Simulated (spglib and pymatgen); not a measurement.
## Cs₂Li₂SiO₄: a form to analyse

Input:

```yaml
crystal:
  lattice:
    - [5.55417, 0.00000, 0.00000]
    - [0.26182, 5.74227, 0.00000]
    - [2.18103, 0.87018, 8.96408]
  atoms:
    - { symbol: Cs, position: [0.51930, 0.15350, 0.28450] }
    - { symbol: Cs, position: [0.48070, 0.84650, 0.71550] }
    - { symbol: Cs, position: [0.78940, 0.73320, 0.01640] }
    - { symbol: Cs, position: [0.21060, 0.26680, 0.98360] }
    - { symbol: Li, position: [0.30150, 0.41050, 0.57940] }
    - { symbol: Li, position: [0.69850, 0.58950, 0.42060] }
    - { symbol: Li, position: [0.06600, 0.81480, 0.56080] }
    - { symbol: Li, position: [0.93400, 0.18520, 0.43920] }
    - { symbol: Si, position: [0.14260, 0.68350, 0.29670] }
    - { symbol: Si, position: [0.85740, 0.31650, 0.70330] }
    - { symbol: O, position: [0.35220, 0.64120, 0.40010] }
    - { symbol: O, position: [0.64780, 0.35880, 0.59990] }
    - { symbol: O, position: [0.99530, 0.44220, 0.29410] }
    - { symbol: O, position: [0.00470, 0.55780, 0.70590] }
    - { symbol: O, position: [0.92570, 0.86010, 0.38890] }
    - { symbol: O, position: [0.07430, 0.13990, 0.61110] }
    - { symbol: O, position: [0.26510, 0.79270, 0.12820] }
    - { symbol: O, position: [0.73490, 0.20730, 0.87180] }
```

Q: Determine the space group and list the independent atoms.

A: Triclinic, point group -1, Pearson symbol aP18; the primitive cell holds 18 atoms. Sites, in one of the equivalent choices of origin:

Space group P-1 (No. 2); a = 5.5542 Å, b = 5.7482 Å, c = 9.2665 Å, α = 84.00°, β = 76.39°, γ = 87.39°

```tsv
atom	site	symmetry	x	y	z
Cs	2i	1	0.5193	0.1535	0.2845
Cs	2i	1	0.2106	0.2668	0.9836
Li	2i	1	0.3015	0.4105	0.5794
Li	2i	1	0.0660	0.8148	0.5608
Si	2i	1	0.1426	0.6835	0.2967
O	2i	1	0.3522	0.6412	0.4001
O	2i	1	0.0047	0.5578	0.7059
O	2i	1	0.0743	0.1399	0.6111
O	2i	1	0.2651	0.7927	0.1282
```

Structure: Materials Project mp-504849, relaxed with DFT. (spglib and pymatgen; tolerance 0.01 Å.)
